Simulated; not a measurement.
Someone proposes this structure and relaxes it. Al(Me)3(NH3), start shape: seesaw, trans C/N.

```xyz
17

Al    -0.2685    -0.4752    -0.0207
C     -1.2728     1.2643    -0.0207
H     -0.8790     2.0417    -0.6836
H     -1.3004     1.7139     0.9769
H     -2.3198     1.1324    -0.3102
C      1.7397    -0.4752    -0.0207
H      2.1613     0.5336     0.0470
H      2.2119    -0.9398    -0.8937
H      2.1336    -1.0154     0.8463
C     -0.2685    -0.4752    -2.0285
H     -0.7024     0.4471    -2.4287
H     -0.8777    -1.2872    -2.4389
H      0.7126    -0.5706    -2.5046
N     -0.2685    -0.4752     2.1069
H     -0.9856    -1.0981     2.4646
H     -0.4495     0.4620     2.4520
H      0.6335    -0.7829     2.4568
```
Charge 0, spin multiplicity 1.

Does this structure survive relaxation with B3LYP (VWN5)/def2-TZVP, restricted, and what comes out?

After 23 energy evaluations the energy has fallen by 58.2 kcal/mol and the intended bonds are there, in a shape that is four-coordinate with largest angles of 117° and 117°. The end point (C3v): minimum.

Final geometry:
```xyz
17

Al     0.0717     0.1612    -0.2026
C     -1.0098     1.7711     0.2371
H     -0.8455     2.5638    -0.5016
H     -0.7574     2.2076     1.2107
H     -2.0891     1.5784     0.2393
C      2.0309     0.2724     0.1198
H      2.5135     0.9078    -0.6315
H      2.5336    -0.7002     0.0617
H      2.2837     0.7091     1.0932
C     -0.5296    -0.9376    -1.7473
H     -0.3171    -0.4276    -2.6938
H     -1.6085    -1.1324    -1.7440
H     -0.0260    -1.9096    -1.8074
N     -0.4892    -1.1008     1.3840
H     -1.4895    -1.2803     1.3741
H     -0.2584    -0.6856     2.2826
H     -0.0135    -1.9970     1.3259
```

Bonds are judged by distance (1.2 times the sum of covalent radii, 1.32 for bridging hydrogen, 1.5 where pieces are held stiffly; atoms across a flat four-ring of two O, N, S or halogen bridges, and doubly bridged s-block atoms, are not joined).

The first relaxation and Hessian took about 9 core-minutes (a rough figure).
